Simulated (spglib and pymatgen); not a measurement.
```cif
data_Fe2K2Mo4O16
_chemical_formula_sum 'K2 Fe2 Mo4 O16'
_space_group_name_H-M_alt 'P-3c1'
_space_group_IT_number 165
_space_group_name_Hall '-P 3 2"c'
_cell_length_a 5.75845
_cell_length_b 5.75845
_cell_length_c 14.81568
_cell_angle_alpha 90.000
_cell_angle_beta 90.000
_cell_angle_gamma 120.000
loop_
_atom_site_label
_atom_site_type_symbol
_atom_site_symmetry_multiplicity
_atom_site_Wyckoff_symbol
_atom_site_fract_x
_atom_site_fract_y
_atom_site_fract_z
_atom_site_occupancy
K1 K 2 a 0.00000 0.00000 0.25000 1
Fe1 Fe 2 b 0.00000 0.00000 0.00000 1
Mo1 Mo 4 d 0.33333 0.66667 0.11830 1
O1 O 4 d 0.33333 0.66667 0.23640 1
O2 O 12 g 0.13410 0.32220 0.08120 1
```

Question: With the formal charges K +1, Fe +3, Mo +6, O -2, give the electrostatic site potentials and the Ewald energy per formula unit.

Answer: Ewald energy -622.07 eV per KFe(MoO4)2 (-60021 kJ/mol). Potentials: K (2a) -11.50 V, Fe (2b) -37.83 V, Mo (4d) -57.67 V, O (4d) 25.35 V, O (12g) 27.15 V (zero of potential: the cell average). This is the point-charge term alone, without repulsion, polarisation or covalency.

Structure: Materials Project mp-554148, relaxed with DFT. By spglib and pymatgen, symprec 0.01 Å.
